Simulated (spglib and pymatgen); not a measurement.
Simulated powder pattern, Cu Kα1, λ = 1.54056 Å (kinematic, ideal powder, no thermal factors, no anomalous dispersion; the 14 strongest lines at most, above 1 %, up to 2θ = 90°):

```json
[
 {"2θ (°)": "11.42", "I/Imax (%)": "20"},
 {"2θ (°)": "15.10", "I/Imax (%)": "13"},
 {"2θ (°)": "18.79", "I/Imax (%)": "23"},
 {"2θ (°)": "25.04", "I/Imax (%)": "14"},
 {"2θ (°)": "26.97", "I/Imax (%)": "16"},
 {"2θ (°)": "34.78", "I/Imax (%)": "11"},
 {"2θ (°)": "35.25", "I/Imax (%)": "33"},
 {"2θ (°)": "36.54", "I/Imax (%)": "100"},
 {"2θ (°)": "37.74", "I/Imax (%)": "22"},
 {"2θ (°)": "39.36", "I/Imax (%)": "15"},
 {"2θ (°)": "40.40", "I/Imax (%)": "22"},
 {"2θ (°)": "44.55", "I/Imax (%)": "23"},
 {"2θ (°)": "45.32", "I/Imax (%)": "33"},
 {"2θ (°)": "62.32", "I/Imax (%)": "11"}
]
```

Task: To which candidate does the pattern belong?
A. TiSiRu, Ima2 (No. 46), a = 7.0569 Å, b = 11.1509 Å, c = 6.4638 Å, α = β = γ = 90.00°
B. Sc5Si7Pt9, P-6 (No. 174), a = b = 9.9709 Å, c = 3.8990 Å, α = β = 90.00°, γ = 120.00°
C. Sc3Si3Ru, Pnma (No. 62), a = 11.7285 Å, b = 3.9985 Å, c = 10.3094 Å, α = β = γ = 90.00°
D. Tb2Si5Ru3, Ibam (No. 72), a = 9.6090 Å, b = 12.1031 Å, c = 5.5961 Å, α = β = γ = 90.00°

Result: C, Sc3Si3Ru, Pnma (No. 62), a = 11.7285 Å, b = 3.9985 Å, c = 10.3094 Å, α = β = γ = 90.00°

Other candidates: TiSiRu, DFT-relaxed, Materials Project mp-11560; Sc5Si7Pt9, DFT-relaxed, Materials Project mp-13573; Tb2Si5Ru3, DFT-relaxed, Materials Project mp-16478.

Coordinates from mp-1193608 of the Materials Project (computed, not measured). Worked out with spglib and pymatgen to 0.01 Å.
